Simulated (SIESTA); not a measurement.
Band structure of ZnPPt5 (P1, 7 atoms in the cell).

```
CELL_PARAMETERS angstrom
      3.89226     0.00000     0.00000
      0.00000     3.89226     0.00000
      0.00000     0.00000     6.94376
ATOMIC_POSITIONS crystal
  Zn 0.49316 0.49346 0.99779
  P  0.00078 0.00410 0.49756
  Pt 0.00017 0.50644 0.29588
  Pt 0.00576 0.49493 0.70957
  Pt 0.50026 0.00224 0.29329
  Pt 0.50639 0.99996 0.71026
  Pt 0.99349 0.99887 0.99564
```

Computed with LDA PW92, numerical atomic orbitals DZP, PseudoDojo LDA standard norm-conserving potentials (rewritten from UPF to PSML) (SIESTA).

Settings: XC.functional = LDA; XC.authors = PW92; potentials = PseudoDojo LDA standard; PAO.BasisSize = DZP; PAO.EnergyShift = 0.005 Ry; MeshCutoff = 350 Ry; kgrid.MonkhorstPack = 4 4 3; OccupationFunction = FD; ElectronicTemperature = 0.1 eV; MaxSCFIterations = 150; SCF.Mixer.Method = Pulay; SCF.Mixer.Weight = 0.25; SCF.Mixer.History = 8; SCF.DM.Tolerance = 1.0E-04.

The starting cell comes from a database of computed structures (which also holds hypothetical and non-ambient phases and stackings), without a prior relaxation at this level. Its atoms were displaced at random from the sites of space group no. 123. Spin-orbit coupling is off. Spin polarisation is off; with an odd number of electrons in the cell that forces a metal, and a magnetic state may lie lower. Values carry the incompleteness of an atom-centred basis.

Levels in eV from the Fermi level, bands 54 to 59:
```json
[
 {"point": "Γ", "54": "-1.00", "55": "-0.77", "56": "-0.17", "57": "-0.16", "58": "0.44", "59": "0.51"},
 {"point": "X", "54": "-1.73", "55": "-1.73", "56": "-0.77", "57": "-0.52", "58": "-0.21", "59": "0.49"},
 {"point": "M", "54": "-1.29", "55": "-1.17", "56": "-0.98", "57": "-0.07", "58": "-0.04", "59": "0.09"},
 {"point": "Z", "54": "-0.92", "55": "0.13", "56": "0.44", "57": "0.51", "58": "0.90", "59": "2.47"},
 {"point": "R", "54": "-1.71", "55": "-1.66", "56": "-1.36", "57": "-1.30", "58": "-0.44", "59": "1.94"},
 {"point": "A", "54": "-1.36", "55": "-1.03", "56": "-0.96", "57": "-0.57", "58": "1.01", "59": "1.04"}
]
```

Bands cross the Fermi level along this path, so the cell is metallic at this level.

Higher empty bands are left out: an atom-centred basis made for the valence describes them poorly.
